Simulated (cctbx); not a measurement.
**Occupancies in Gd2AlSn2**

Cell a = 10.8770 Å, b = 5.9440 Å, c = 8.1890 Å, α = 90.00°, β = 104.77°, γ = 90.00°; space group C2/c (no. 15); nominal formula Gd2AlSn2.

The data are simulated with cctbx, not measured: Mo Kα, λ = 0.71073 Å, to d = 0.77 Å, 70 % of the full sphere, strongest reflection 20000 counts, noise from counting, a 6 % proportional error and a noise floor of 2 counts (s.d.); no absorption, and some extinction, which the refinements don't model.

With every site full:

```text
Rint 0.039, 575 unique reflections to 0.77 A
cycle     R1     wR2    GooF  max shift (A)
   1  0.1140  0.2602   5.136   0.00061
   2  0.0238  0.0546   1.078   0.00000
final R1 0.0238 wR2 0.0546 GooF 1.078  parameters 23  data/parameter 25.0
atom        x        y        z      Ueq    occ   su(xyz)  su(Uiso or U11)
Gd1    0.85617  0.35930  0.85573   0.0065  1.000  0.00004  0.0002
Sn1    0.63407  0.35279  0.49966   0.0054  1.000  0.00005  0.0002
Al1    0.00000  0.84194  0.75000   0.0102  1.000  0.00032  0.0011
difference map: max 1.28 min -2.70 rms 0.47
Q1    0.1049  0.1219  0.4896    8    1.32  1.63 A from Sn1
Q2    0.2041  0.3371  0.3724    8    1.31  2.06 A from Gd1
Q3    0.1550  0.1052  0.7793    8    1.23  1.86 A from Gd1
Q4    0.1150  0.1069  0.3605    8    1.20  1.38 A from Al1
Q5    0.1955  0.0766  0.7113    8    1.19  1.81 A from Gd1
Q6    0.0236  0.3117  0.5137    8    1.18  1.49 A from Gd1
```

With the occupancies of the suspect sites free, each still typed as its main element:

```text
Rint 0.039, 575 unique reflections to 0.77 A
cycle     R1     wR2    GooF  max shift (A)
   1  0.0590  0.1496   2.956   0.00006
   2  0.0237  0.0546   1.078   0.00001
final R1 0.0237 wR2 0.0545 GooF 1.077  parameters 24  data/parameter 24.0
atom        x        y        z      Ueq    occ   su(xyz)  su(Uiso or U11)
Gd1    0.85617  0.35930  0.85573   0.0065  1.000  0.00004  0.0002
Sn1    0.63408  0.35279  0.49966   0.0054  1.000  0.00005  0.0002
Al1    0.00000  0.84194  0.75000   0.0099  0.996  0.00032  0.0013
su of occupancy Al1: 0.016
difference map: max 1.28 min -2.70 rms 0.47
Q1    0.1049  0.1218  0.4897    8    1.33  1.63 A from Sn1
Q2    0.2041  0.3371  0.3723    8    1.31  2.06 A from Gd1
Q3    0.1550  0.1052  0.7793    8    1.23  1.86 A from Gd1
Q4    0.1151  0.1069  0.3605    8    1.20  1.38 A from Al1
Q5    0.0236  0.3117  0.5137    8    1.18  1.49 A from Gd1
Q6    0.1954  0.0765  0.7113    8    1.18  1.81 A from Gd1
```

**Question.** What is the disorder?

X-rays count electrons. Al1 refines to 0.996(0.016), or 12.9 electrons; the site truly holds 0.97 Al, 12.6 electrons, which is 0.970 of Al. All are within 3 s.u. of full, so these data don't show the disorder. Occupancy correlates with U and the scale, so the match is approximate.

Freeing them takes R1 from 0.0238 to 0.0237 and GooF from 1.08 to 1.08.

This is a model crystal, built by substitution and not relaxed, with assumed displacement parameters.

Run times and hardware (cctbx, Gd2AlSn2), all on 1 thread of Arm Neoverse V2, shared host:

| run | wall time |
| --- | --- |
| refinement (altered settings) | 0.37 s |
| refinement | 0.38 s |

[Middle refinement cycles are left out of these outputs.]

[Logs are printed without paths, hosts, clocks, repeated set-up lines and the standing remarks that a program may print on its own settings, such as how far it seeks lower states.]
